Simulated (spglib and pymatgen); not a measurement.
# Li$_{4}$SnS$_{4}$ in Pnma

Space group Pnma (No. 62); a = 14.220 Å, b = 7.873 Å, c = 6.336 Å, α = β = γ = 90.00°

```tsv
atom	site	symmetry	x	y	z
Li	4a	-1	0.0000	0.0000	0.0000
Li	4c	.m.	0.4098	0.2500	0.1266
Li	8d	1	0.1778	0.0046	0.1785
Sn	4c	.m.	0.0914	0.2500	0.6427
S	4c	.m.	0.0820	0.2500	0.2655
S	8d	1	0.3400	0.0008	0.2873
S	4c	.m.	0.0698	0.7500	0.2356
```

Q: How many optical modes are there at Γ, of which symmetry, and which show in IR and Raman spectra?

A: Point group mmm, 36 atoms in the primitive cell, 108 modes. Γ = 14Ag + 10B1g + 14B2g + 10B3g + 13Au + 17B1u + 13B2u + 17B3u. Acoustic: B1u + B2u + B3u. IR active: 16B1u + 12B2u + 16B3u. Raman active: 14Ag + 10B1g + 14B2g + 10B3g. Silent: 13Au. (Labels as in phonopy's character tables, standard setting.)

The structure is the DFT-relaxed one (GGA, GGA+U or r2SCAN) of Materials Project entry mp-1195718. By spglib and pymatgen, symprec 0.01 Å.
